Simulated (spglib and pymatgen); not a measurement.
Space group Pnma (No. 62); a = 5.7622 Å, b = 7.9959 Å, c = 5.4684 Å, α = β = γ = 90.00°

| atom | site | symmetry | x | y | z |
|---|---|---|---|---|---|
| Y | 4c | .m. | 0.0626 | 0.2500 | 0.0196 |
| Sc | 4b | -1 | 0.0000 | 0.0000 | 0.5000 |
| O | 4c | .m. | 0.0562 | 0.7500 | 0.3710 |
| O | 8d | 1 | 0.3081 | 0.0660 | 0.3099 |

The cell is strained by +2 % along [110]; perpendicular directions and fractional coordinates are kept.

Question: Which space group has the crystal after this change?

Answer: Monoclinic, point group 2/m (order 4, from 8), Pearson symbol mP20. Geometry alone; nothing is said of energy. Sites in one of the equivalent settings:

Space group P2₁/c (No. 14); a = 8.1015 Å, b = 5.4684 Å, c = 5.8018 Å, α = 90.00°, β = 91.08°, γ = 90.00°

| atom | site | symmetry | x | y | z |
|---|---|---|---|---|---|
| Y | 4e | 1 | 0.7500 | 0.0196 | 0.0626 |
| Sc | 2c | -1 | 0.0000 | 0.0000 | 0.5000 |
| Sc | 2d | -1 | 0.5000 | 0.0000 | 0.5000 |
| O | 4e | 1 | 0.2500 | 0.3710 | 0.0562 |
| O | 4e | 1 | 0.5660 | 0.3099 | 0.3082 |
| O | 4e | 1 | 0.0660 | 0.8099 | 0.1919 |

Coordinates from mp-755165 of the Materials Project (computed, not measured). By spglib and pymatgen, symprec 0.01 Å.
